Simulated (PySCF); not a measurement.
Gas-phase reaction: CCl2 + 2 HCl → CH2Cl + 3 Cl

Computed with PySCF (xtb for GFN2) and rigid-rotor harmonic-oscillator thermochemistry at 1 bar. † marks an energy on the PBE0/def2-TZVP geometry and frequencies; other levels use their own. Open shells (unrestricted): CH2Cl (multiplicity 2), Cl (multiplicity 2); the rest are closed-shell singlets. GFN2 has no spin-polarisation term. Spin-orbit splitting is ignored; it lowers the true energy and changes the entropy of Cl. CH2Cl: computed as isolated molecules; such fragments, hydroxides, amides, oligomers or adducts are transient or little studied in the gas.

BLYP/def2-TZVP† gives ΔH°(298 K) = 424 kJ.

What do PBE0/def2-QZVP†, GFN2-xTB, LDA/def2-TZVP† give?

PBE0/def2-QZVP†: 422 kJ; GFN2-xTB: 481 kJ; LDA/def2-TZVP†: 572 kJ. For scale, ΔH°(298 K) is 424 kJ at this level, 443 kJ at ωB97M-V/def2-TZVP†, and runs from 85 to 572 kJ over the 20 levels computed.
